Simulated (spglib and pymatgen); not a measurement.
Space group Pmc2₁ (No. 26); a = 15.4854 Å, b = 5.3602 Å, c = 5.3363 Å, α = 90.00°, β = 90.00°, γ = 90.00°

```
atom  site  symmetry       x       y       z
----  ----  --------  ------  ------  ------
Sr      4c         1  0.2212  0.2508  0.4957
Y       2a       m..  0.0000  0.2500  0.4998
Cu      4c         1  0.1041  0.2500  0.9992
Cu      2b       m..  0.5000  0.2739  0.4747
Pb      4c         1  0.3893  0.7489  0.4961
O       4c         1  0.0925  0.0000  0.2496
O       4c         1  0.2496  0.2430  0.9936
O       4c         1  0.3812  0.2955  0.4606
O       4c         1  0.0932  0.4996  0.2495
```

Do the factor-group analysis of the Γ-point phonons.

Point group mm2, 32 atoms in the primitive cell, 96 modes. Γ = 25A1 + 23A2 + 23B1 + 25B2. Acoustic: A1 + B1 + B2. IR active: 24A1 + 22B1 + 24B2. Raman active: 24A1 + 23A2 + 22B1 + 24B2. Silent: none. (Labels as in phonopy's character tables, standard setting.)…

The structure is the DFT-relaxed one (GGA, GGA+U or r2SCAN) of Materials Project entry mp-578628. Analysis: spglib and pymatgen, 0.01 Å.
